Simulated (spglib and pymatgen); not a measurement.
```cif
data_H8Cl4Cu2O4
_chemical_formula_sum 'Cu2 H8 Cl4 O4'
_space_group_name_H-M_alt 'Pmna'
_space_group_IT_number 53
_space_group_name_Hall '-P 2ac 2'
_cell_length_a 8.06117
_cell_length_b 3.89677
_cell_length_c 7.45908
_cell_angle_alpha 90.000
_cell_angle_beta 90.000
_cell_angle_gamma 90.000
loop_
_space_group_symop_operation_xyz
  'x, y, z'
  '-x, -y, -z'
  '-x+1/2, -y, z+1/2'
  'x+1/2, y, -z+1/2'
  'x, -y, -z'
  '-x, y, z'
  '-x+1/2, y, -z+1/2'
  'x+1/2, -y, z+1/2'
loop_
_atom_site_label
_atom_site_type_symbol
_atom_site_symmetry_multiplicity
_atom_site_Wyckoff_symbol
_atom_site_fract_x
_atom_site_fract_y
_atom_site_fract_z
_atom_site_occupancy
Cu1 Cu 2 a 0.00000 0.00000 0.00000 1
H1 H 8 i 0.31184 0.12751 0.08578 1
Cl1 Cl 4 h 0.00000 0.35118 0.24646 1
O1 O 4 e 0.24117 0.00000 0.00000 1
```

Question: Do the factor-group analysis of the Γ-point phonons.

Answer: Point group mmm, 18 atoms in the primitive cell, 54 modes. Γ = 6Ag + 6B1g + 6B2g + 6B3g + 6Au + 9B1u + 9B2u + 6B3u. Acoustic: B1u + B2u + B3u. IR active: 8B1u + 8B2u + 5B3u. Raman active: 6Ag + 6B1g + 6B2g + 6B3g. Silent: 6Au. (Labels as in phonopy's character tables, standard setting.)

Structure: Materials Project mp-23875, relaxed with DFT. (spglib and pymatgen; tolerance 0.01 Å.)
